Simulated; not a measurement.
Bond stretch in SeH (cation, charge +1), lowest triplet found (which spin is the ground state isn't settled by this scan).

UHF/cc-pVTZ; UMP2 = unnamed code with MP2 on UHF/cc-pVTZ, cores with 3d frozen; UCCSD = CCSD on UHF/cc-pVTZ, cores with 3d frozen run with an electronic-structure code; UCCSD(T) = CCSD(T) on UHF/cc-pVTZ, cores with 3d frozen run with an electronic-structure code; CASSCF(6,5)/cc-pVTZ; MRCISD+Q = unnamed code with FIC MRCISD+Q on CASSCF(6,5)/cc-pVTZ, cores with 3d frozen; NEVPT2 = unnamed code with SC NEVPT2 on CASSCF(6,5)/cc-pVTZ, cores with 3d frozen; NEVPT4(SD) = FIC NEVPT4(SD) on CASSCF(6,5)/cc-pVTZ, cores with 3d frozen; UCCSDT = CCSDT on UHF/cc-pVTZ, cores with 3d frozen; UCCSDT(Q) = CCSDT(Q) on UHF/cc-pVTZ, cores with 3d frozen; UKS-B3LYP = unnamed code with unrestricted B3LYP/cc-pVTZ; UKS-PBE = unnamed code with unrestricted PBE/cc-pVTZ; FCI = full CI/cc-pVTZ, cores with 3d frozen run with an electronic-structure code.

All curves are set to zero at 1.47 Å and compared with full CI in the same basis at 1.47, 1.54, 1.57, 1.63, 1.70, 1.79, 1.92, 2.03, 2.22, 2.40, 2.68, 3.00, 3.32, 3.79, 4.40, 5.14 Å.

**Question.** Order the methods by the spread of their error (largest minus smallest) over these points.

**Answer.** UCCSDT(Q) has the smallest spread and UHF the largest. In order (kJ/mol): UCCSDT(Q) 1.69, UCCSDT 2.32, MRCISD+Q 2.79, NEVPT4(SD) 3.58, UCCSD(T) 8.42, UKS-B3LYP 11.96, UKS-PBE 14.07, UCCSD 14.28, NEVPT2 15.37, CASSCF(6,5) 44.10, UMP2 52.09, UHF 105.27.

Errors against full CI at some of the points (kJ/mol):

```csv
method,1.79 Å,2.22 Å,3.00 Å,3.79 Å,5.14 Å
UCCSDT(Q),0.0,0.1,0.0,-1.2,-1.6
UCCSDT,0.1,0.5,0.5,-1.2,-1.6
MRCISD+Q,0.6,1.5,0.6,-1.0,-1.1
NEVPT4(SD),0.0,0.0,-1.8,-3.5,-3.6
UCCSD(T),0.6,4.2,3.6,-1.4,-2.0
UKS-B3LYP,-0.5,4.7,0.8,8.3,10.5
UKS-PBE,-6.8,-6.4,-13.3,-10.5,-14.1
UCCSD,2.5,8.9,2.0,-3.8,-4.4
NEVPT2,-2.2,-5.6,-12.4,-15.1,-15.4
"CASSCF(6,5)",-5.2,-16.0,-37.3,-43.3,-44.1
UMP2,10.0,30.0,-11.8,-20.0,-20.8
UHF,15.3,-7.9,-74.6,-86.4,-87.7
```

The unrestricted determinant behind UHF, UMP2, UCCSD, UCCSD(T), UCCSDT, UCCSDT(Q) is spin-contaminated at 1.92 to 5.14 Å (<S²> up to 3.0, against 2.00 for a pure triplet). The unrestricted determinant behind UKS-B3LYP, UKS-PBE is spin-contaminated at 2.22 to 5.14 Å (<S²> up to 2.8, against 2.00 for a pure triplet).
